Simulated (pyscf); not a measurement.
PySCF, gas phase, ωB97X-D3(BJ)/def2-SVP geometries.

Task: For the elementary gas-phase step H₃Si–S–SiH₃ + HI → H₃Si–I + H₃Si–SH (singlet surface; S–Si, H–I broken, I–Si, H–S formed), what barrier and reaction energy does ωB97M-D3(BJ)/def2-TZVP give, measured from the separated reactants?

Result: ΔE‡ = 1.01 eV, ΔE = -0.19 eV. Zero-point energy shifts the barrier by +0.09 eV. It is a four-centre exchange, with an imaginary mode of 162i cm⁻¹. On the product side the descent ends in a complex (not fully relaxed), 0.18 eV under the separated species and 1.27 eV under the saddle at ωB97X-D3(BJ)/def2-TZVP. At ωB97X-D3(BJ)/def2-TZVP the barrier from the zero used here is 0.83 eV. One saddle was located; it need not be the lowest between these sides. Elements past Kr carry the def2 core potentials, without spin-orbit coupling.
